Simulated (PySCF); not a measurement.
Homolysis of single bonds, series HS-X. All species are isolated molecules in the gas phase. One relaxed conformer stands for each flexible species; it need not be the lowest. Strings in code marks are SMILES.

The four lowest singlet excitations (Tamm–Dancoff). All values below come from PySCF with PBE-D3(BJ)/def2-TZVP // B3LYP-D3(BJ)/def2-TZVP. Excitations are Tamm–Dancoff values on a coarser integration grid. The basis has no diffuse functions, so Rydberg states are missing or too high.

```
state  energy (eV)  wavelength (nm)  oscillator strength
-----  -----------  ---------------  -------------------
S1            5.95              209                0.001
S2            5.96              208                0.006
S3            6.00              207                0.001
S4            6.57              189                0.089
```

**Question.** Name which member gives these states.
A) `C[Si](C)(C)S` (C–Si–S–H torsion 180°)
B) `CC(=O)S` (O–C–S–H torsion 180°)
C) `COC(=O)S` (C–O–C–S torsion -180°, O–C–S–H torsion 0°)
D) `CCS` (C–C–S–H torsion 62°)

**Answer.** C, `COC(=O)S` (C–O–C–S torsion -180°, O–C–S–H torsion 0°)
